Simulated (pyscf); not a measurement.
A first-order saddle from PySCF, ωB97X-D3(BJ)/def2-SVP:

```xyz
11

Si    -2.3843     0.8172     0.0325
S     -0.9192    -0.8091     0.8048
Ge     0.8103    -0.0632    -0.4886
H     -2.8459    -0.1852    -1.0050
H     -3.5993     1.0197     0.8506
H     -1.7610     1.8523    -0.8281
H      2.0042    -0.9164    -0.0623
H      0.3429    -0.3851    -1.9067
H      0.9431     1.4187    -0.1740
Br    -1.1534     2.1705     1.9920
H     -0.5910     0.0046     1.8689
```

Surface: singlet, charge 0. Lowest wavenumbers (cm⁻¹): 198i, 48, 83, 123, 200.

Question: What reaction is this the transition state of?

Answer: H₃Si–S–GeH₃ + hydrogen bromide (HBr) ⇌ H₃Si–Br + HS–GeH₃, a four-centre exchange read from left to right: S–Si, Br–H broken and Br–Si, H–S formed. At ωB97M-D3(BJ)/def2-TZVP it lies +85.0 kJ/mol from the left side and +114.4 kJ/mol from the right (each side as separated species at their lowest minima found). On the reactant side the descent ends in a complex, 20.4 kJ/mol under the separated species and 93.1 kJ/mol under the saddle at ωB97X-D3(BJ)/def2-TZVP. On the product side the descent ends in a complex (not fully relaxed), 19.5 kJ/mol under the separated species and 118.8 kJ/mol under the saddle at ωB97X-D3(BJ)/def2-TZVP. At ωB97X-D3(BJ)/def2-TZVP the barrier from the zero used here is 72.7 kJ/mol. This is the saddle that the search found; another between the same sides may lie lower. Elements up to Kr have no core potential and no relativistic terms here.
